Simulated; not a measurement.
Bond length: PBE against PBE0 for 8 species with Al–H bonds (Å; each level at its own relaxed geometries; where no basis is named, def2-TZVP; DFT functionals carry a dispersion term only where D3 is named).

```csv
species,quantity,PBE,PBE0,PBE − PBE0
"AlH3(NMe3), singlet",mean Al–H bond,1.615,1.606,+0.009
"C2H8AlN, C[CH2][AlH][NH2] (Cs), singlet",mean Al–H bond,1.598,1.589,+0.009
"CH6AlN (SMILES C[NH][AlH2]), singlet",mean Al–H bond,1.593,1.584,+0.009
"C3H5Al (SMILES [AlH2][C]1=CC1), singlet",mean Al–H bond,1.594,1.584,+0.010
"C3H7Al (SMILES C=[CH][AlH][CH3]), singlet",mean Al–H bond,1.603,1.593,+0.010
"C2H7AlO (SMILES CC[O][AlH2]), singlet",mean Al–H bond,1.591,1.582,+0.010
"C2H8Al2, [CH3][AlH][CH2][AlH2] (C1), singlet",mean Al–H bond,1.601,1.591,+0.010
"C3H10Al2 (SMILES C[CH2][AlH][CH2][AlH2]), singlet",mean Al–H bond,1.601,1.592,+0.010
```

Over these rows PBE lies above PBE0 in 8 and below it in 0. Mean signed difference +0.009 Å (median +0.010), mean absolute 0.009 Å. Range: +0.009 (AlH3(NMe3), singlet) to +0.010 (C3H5Al (SMILES [AlH2][C]1=CC1), singlet); nearest: AlH3(NMe3), singlet; C2H8AlN, C[CH2][AlH][NH2] (Cs), singlet; CH6AlN (SMILES C[NH][AlH2]), singlet.

PBE0 is itself an approximate functional, so these are differences between two approximations. How the rows were picked: each rests on the lowest structure that PBE0 found for a species, here main-group singlets alone whose bonds of this kind lie within 0.06 Å of each other, and only if it has the bonds drawn (isomer and cluster sets apart). 17 such values of this class stand on points that pass the checks (modes over 15 cm⁻¹, clear bonding, no singlet with degenerate open orbitals and, where defined, T1 under 0.022 for singlets or 0.03 for open shells and <S²> within 0.1 of the pure value); species with a large T1 in CCSD(T) are not taken. For 17 of them PBE reaches like points (same bonds, angles within 12°, torsions within 30°, angle sums at three-coordinate atoms within 8°) that pass too. These 8, one a species, are a random draw from those not tabulated elsewhere. Differences are taken before rounding.

C3H5Al (SMILES [AlH2][C]1=CC1), singlet, C3H7Al (SMILES C=[CH][AlH][CH3]), singlet: The multiplicity was held at 1; other spin states were not compared, and one may lie lower.
